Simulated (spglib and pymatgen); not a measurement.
Simulated powder pattern, Cu Kα1, λ = 1.54056 Å (kinematic, ideal powder, no thermal factors, no anomalous dispersion; the 14 strongest lines at most, above 1 %, up to 2θ = 90°):

```csv
2θ (°),I/Imax (%)
12.58,58
23.45,57
23.46,30
31.45,21
32.14,61
32.57,26
32.69,15
34.12,100
35.25,25
37.50,23
47.96,21
48.75,17
62.65,14
71.85,12
```

Question: Pick the candidate that matches the pattern.
(A) Na3Fe(PO4)2, C2/c (No. 15), a = 9.2022 Å, b = 5.0879 Å, c = 14.0740 Å, α = γ = 90.00°, β = 92.02°
(B) NaFeP2O7, P2₁ (No. 4), a = 4.9052 Å, b = 8.2568 Å, c = 7.1684 Å, α = γ = 90.00°, β = 107.11°
(C) Na3LiP2O7, C222₁ (No. 20), a = 5.5604 Å, b = 9.2426 Å, c = 12.4212 Å, α = β = γ = 90.00°
(D) NaP4(RuO7)2, P1 (No. 1), a = 4.8576 Å, b = 7.0831 Å, c = 8.0412 Å, α = 91.12°, β = 92.64°, γ = 106.99°

Answer: A, Na3Fe(PO4)2, C2/c (No. 15), a = 9.2022 Å, b = 5.0879 Å, c = 14.0740 Å, α = γ = 90.00°, β = 92.02°

Other candidates: NaFeP2O7, DFT-relaxed, Materials Project mp-752506; NaP4(RuO7)2, DFT-relaxed, Materials Project mp-1220996; Na3LiP2O7, DFT-relaxed, Materials Project mp-1020164.

Coordinates from mp-19028 of the Materials Project (computed, not measured). (spglib and pymatgen; tolerance 0.01 Å.)
